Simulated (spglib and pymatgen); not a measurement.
This cell was written in a non-standard basis with a shifted origin.

```cif
data_B4Cr2Nb4
_chemical_formula_sum 'B4 Cr2 Nb4'
_space_group_name_H-M_alt 'P 1'
_space_group_IT_number 1
_cell_length_a 3.25625
_cell_length_b 8.42039
_cell_length_c 6.78635
_cell_angle_alpha 128.345
_cell_angle_beta 61.326
_cell_angle_gamma 90.000
loop_
_space_group_symop_operation_xyz
  'x, y, z'
loop_
_atom_site_label
_atom_site_type_symbol
_atom_site_fract_x
_atom_site_fract_y
_atom_site_fract_z
_atom_site_occupancy
B1 B 0.99075 0.18659 0.76842 1
B2 B 0.77083 0.68659 0.98834 1
B3 B 0.77083 0.90651 0.98834 1
B4 B 0.55091 0.40651 0.20826 1
Cr1 Cr 0.27083 0.29655 0.48834 1
Cr2 Cr 0.27083 0.79655 0.48834 1
Nb1 Nb 0.63261 0.61566 0.62656 1
Nb2 Nb 0.27083 0.11566 0.98834 1
Nb3 Nb 0.27083 0.47744 0.98834 1
Nb4 Nb 0.90905 0.97744 0.35012 1
```

Task: Reduce this cell to its standard setting and name the space group.

Result: Tetragonal, point group 4/mmm, Pearson symbol tP10; the primitive cell holds 10 atoms. Sites, in one of the equivalent choices of origin:

Space group P4/mbm (No. 127); a = b = 5.954 Å, c = 3.256 Å, α = β = γ = 90.00°

```csv
atom,site,symmetry,x,y,z
Nb,4h,m.2m,0.3191,0.1809,0.5000
Cr,2a,4/m..,0.0000,0.0000,0.0000
B,4g,m.2m,0.1100,0.3900,0.0000
```

Structure: Materials Project mp-1079560, relaxed with DFT. Worked out with spglib and pymatgen to 0.01 Å.
